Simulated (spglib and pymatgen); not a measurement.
## La3Cu3Bi4 structure problem

La3Cu3Bi4: cubic, a = 10.0827 Å, b = 10.0827 Å, c = 10.0827 Å, α = 90.00°, β = 90.00°, γ = 90.00°.

Give the spacings of the planes (0 -1 2) and (0 -1 1) and the angle between them.

d(0 -1 2) = 4.509 Å, d(0 -1 1) = 7.130 Å, angle between normals 18.4°; both lie in the zone [100].

Give the spacings of the planes (2 -1 -1) and (0 -1 3) and the angle between them.

d(2 -1 -1) = 4.116 Å, d(0 -1 3) = 3.188 Å, angle between normals 105.0°; both lie in the zone [-2 -3 -1].

Give the spacings of the planes (-1 0 2) and (-1 2 2) and the angle between them.

d(-1 0 2) = 4.509 Å, d(-1 2 2) = 3.361 Å, angle between normals 41.8°; both lie in the zone [-2 0 -1].

Structure: Materials Project mp-1105893, relaxed with DFT. Worked out with spglib and pymatgen to 0.01 Å.
